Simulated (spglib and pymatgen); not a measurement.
The cell below is in an arbitrary setting: basis, origin, orientation and order of atoms are not standard.

```
Y(BIr)4
1.0
    7.61496     0.00000     3.97283
    7.61496     7.61496     0.00000
   -7.61496    -7.61496     3.97283
B Ir Y
8 8 2
Direct
  0.37180   0.88446   0.15573
  0.68654   0.69008   0.34099
  0.92726   0.89390   0.10027
  0.37180   0.10550   0.87677
  0.68654   0.91112   0.06203
  0.92726   0.11494   0.82131
  0.24200   0.69952   0.28553
  0.24200   0.92056   0.00657
  0.35804   0.30293   0.39195
  0.25576   0.72597   0.49423
  0.35804   0.07905   0.66807
  0.57652   0.63559   0.67347
  0.03728   0.16943   0.48883
  0.57652   0.41171   0.94959
  0.03728   0.39331   0.21271
  0.25576   0.50209   0.77035
  0.80690   0.90251   0.83115
  0.80690   0.90251   0.33115
```

Problem. Find the space group, the conventional cell and the occupied Wyckoff positions.

Solution. Tetragonal, point group 4/m, Pearson symbol tP18; the primitive cell holds 18 atoms. Sites, in one of the equivalent choices of origin:

Space group P4₂/n, origin choice 1 (No. 86); a = 7.6150 Å, b = 7.6150 Å, c = 3.9728 Å, α = 90.00°, β = 90.00°, γ = 90.00°

```tsv
atom	site	symmetry	x	y	z
Y	2a	-4..	0.0000	0.0000	0.0000
B	8g	1	0.3426	0.2223	0.1105
Ir	8g	1	0.6092	0.1604	0.1119
```

The structure is the DFT-relaxed one (GGA, GGA+U or r2SCAN) of Materials Project entry mp-981396. (spglib and pymatgen; tolerance 0.01 Å.)
